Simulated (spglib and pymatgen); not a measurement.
```
CELL_PARAMETERS angstrom
     -2.74016     2.74016     4.16516
      2.74016    -2.74016     4.16516
      2.74016     2.74016    -4.16516
ATOMIC_POSITIONS crystal
  Sr 0.25000 0.75000 0.50000
  Sr 0.75000 0.25000 0.50000
  Co 0.00000 0.00000 0.00000
  Mo 0.50000 0.50000 0.00000
  O  0.26567 0.26567 0.00000
  O  0.73433 0.73433 0.00000
  O  0.25020 0.25020 0.50040
  O  0.74980 0.74980 0.49960
  O  0.25020 0.74980 0.00000
  O  0.74980 0.25020 0.00000
```

Task: Compute the reciprocal basis b1, b2, b3 (a_i·b_j = 2π δ_ij).

Result: rows in 1/Å:
```
0.0000  1.1465  0.7543
1.1465  0.0000  0.7543
1.1465  1.1465  0.0000
```

Zone volume 1.983 Å⁻³.

Task: Reduce the Γ-centred 12×12×12 Monkhorst–Pack mesh by symmetry and time reversal: how many points are left?

Result: 163 of 1728.

Structure: Materials Project mp-560723, relaxed with DFT. By spglib and pymatgen, symprec 0.01 Å.
